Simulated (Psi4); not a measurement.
H₄Si₂, charge -1, doublet, at the geometry of the source list (a state made from the parent by changing its charge; the spin is typed, not shown lowest) (a gas-phase anion, which may not be bound at this level); CCSD(T)/6-31G run with Psi4.

Here is a job for Psi4.
```
memory 2 GB

molecule mol {
-1 2
  Si   -1.084400   -0.038400   -0.008700
  Si    1.084400    0.038400    0.008700
  H    -1.954700    1.124400   -0.084100
  H    -1.871200   -1.260400    0.046700
  H     1.954700   -1.124400    0.084000
  H     1.871200    1.260400   -0.046700
}

set basis 6-31g
set reference uhf

energy('ccsd(t)')
print_variables()
```

Output, abridged:

```
   => Loading Basis Set <=

    Name: 6-31G
    Role: ORBITAL
    Keyword: BASIS

         ---------------------------------------------------------
                                   SCF
               by Justin Turney, Rob Parrish, Andy Simmonett
                          and Daniel G. A. Smith
                              UHF Reference
         ---------------------------------------------------------

  ==> Geometry <==

    Molecular point group: c1
    Full point group: C1

    Geometry (in Angstrom), charge = -1, multiplicity = 2:

       Center              X                  Y                   Z               Mass
    ------------   -----------------  -----------------  -----------------  -----------------
         SI          -1.084400000000    -0.038400000000    -0.008698319876    27.976926534650
         SI           1.084400000000     0.038400000000     0.008701680124    27.976926534650
         H           -1.954700000000     1.124400000000    -0.084098319876     1.007825032230
         H           -1.871200000000    -1.260400000000     0.046701680124     1.007825032230
         H            1.954700000000    -1.124400000000     0.084001680124     1.007825032230
         H            1.871200000000     1.260400000000    -0.046698319876     1.007825032230

  Running in c1 symmetry.

  Rotational constants: A =      2.92867  B =      0.20901  C =      0.19508 [cm^-1]
  Rotational constants: A =  87799.36263  B =   6265.83568  C =   5848.46315 [MHz]
  Nuclear repulsion =   78.299139502366174

  Charge       = -1
  Multiplicity = 2
  Electrons    = 33
  Nalpha       = 17
  Nbeta        = 16

  ==> Algorithm <==

  SCF Algorithm Type is PK.
  DIIS enabled.
  MOM disabled.
  Fractional occupation disabled.
  Guess Type is SAD.
  Energy threshold   = 1.00e-08
  Density threshold  = 1.00e-08
  Integral threshold = 1.00e-12

  ==> Primary Basis <==

  Basis Set: 6-31G
    Blend: 6-31G
    Number of shells: 22
    Number of basis functions: 34
    Number of Cartesian functions: 34
    Spherical Harmonics?: false
    Max angular momentum: 1

  ==> Integral Setup <==

  Using in-core PK algorithm.
   Calculation information:
      Number of atoms:                   6
      Number of AO shells:              22
      Number of primitives:             68
      Number of atomic orbitals:        34
      Number of basis functions:        34

      Integral cutoff                 1.00e-12
      Number of threads:                 1

  Performing in-core PK
[...]
  @UHF Final Energy:  -579.98408608030661
    Total Energy =                       -579.9840860803064970
[...]
     14  14   1   1        -0.0308108843
     12  12   1   1        -0.0306895785
     14  15  12   0        -0.0306729039
     15  15   8  10         0.0298546884

    SCF energy       (wfn)                    = -579.984086080306611
    Reference energy (file100)                = -579.984086080306724

    Opposite-spin MP2 correlation energy      =   -0.093028222139546
    Same-spin MP2 correlation energy          =   -0.016691551948687
    Singles MP2 correlation energy            =   -0.000000000000000
    MP2 correlation energy                    =   -0.109719774088233
      * MP2 total energy                      = -580.093805854394986

    Opposite-spin CCSD correlation energy     =   -0.124297359868872
    Same-spin CCSD correlation energy         =   -0.017524024061969
    Singles CCSD correlation energy           =    0.000000000000000
    CCSD correlation energy                   =   -0.141821383930841
      * CCSD total energy                     = -580.125907464237571

            **************************
            *                        *
            *        CCTRIPLES       *
            *                        *
            **************************

    Wave function   =    CCSD_T
    Reference wfn   =      UHF

    Nuclear Rep. energy (wfn)                =   78.299139502366174
    SCF energy          (wfn)                = -579.984086080306611
    Reference energy    (file100)            = -579.984086080306724
    CCSD energy         (file100)            =   -0.141821383930841
    Total CCSD energy   (file100)            = -580.125907464237571

    Number of ijk index combinations:
    Spin Case AAA:                                 680
    Spin Case BBB:                                 560
    Spin Case AAB:                                2176
    Spin Case ABB:                                2040
    AAA (T) energy                             =   -0.000025189950925
    BBB (T) energy                             =   -0.000044954235607
    AAB (T) energy                             =   -0.001318253455631
    ABB (T) energy                             =   -0.001377138450329
    (T) energy                                   =   -0.002765536092492
      * CCSD(T) total energy                     = -580.128673000330082

  Variable Map:
  ----------------------------------------------------------------------------
[...]
  Array Variable Map:
  ----------------------------------------------------------------------------
[...]
[...]
```
